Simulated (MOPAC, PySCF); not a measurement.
C$_{2}$H$_{2}$O$_{2}$, SMILES `O=C=CO` (C–C–O–H torsion 105°), neutral singlet in the gas phase. 

Cartesian coordinates (Å):
```xyz
6

O      2.1291    -0.1364     0.7656
C      1.0779     0.0145     0.2896
C     -0.1074     0.1915    -0.2638
O     -1.1465    -0.6853     0.0358
H     -0.2225     0.9410    -1.0390
H     -1.7503    -0.2364     0.6412
```
Charge 0, spin multiplicity 1.

All levels are single points at this geometry (r2SCAN-D4/def2-TZVP); Pople sets use spherical d functions. Orbital energies aren't observables, and empty levels follow the basis.

HF/6-31G* in PySCF gives HOMO (eV) = -9.52.

Problem. Estimate the HOMO (eV) from each of these levels: PBE-D3(BJ)/def2-TZVP in PySCF; r2SCAN-D4/def2-TZVP in PySCF; B3LYP/3-21G in PySCF; B3LYP/6-311+G** in PySCF; B3LYP/6-31G* in PySCF; BP86/6-31G* in PySCF; SVWN5/6-31G* in PySCF; PM3 in MOPAC.

Solution. 
| level | HOMO (eV) |
|---|---|
| PBE-D3(BJ)/def2-TZVP in PySCF | -5.45 |
| r2SCAN-D4/def2-TZVP in PySCF | -5.68 |
| B3LYP/3-21G in PySCF | -5.95 |
| B3LYP/6-311+G** in PySCF | -6.64 |
| B3LYP/6-31G* in PySCF | -6.15 |
| BP86/6-31G* in PySCF | -5.16 |
| SVWN5/6-31G* in PySCF | -5.19 |
| PM3 in MOPAC | -9.15 |
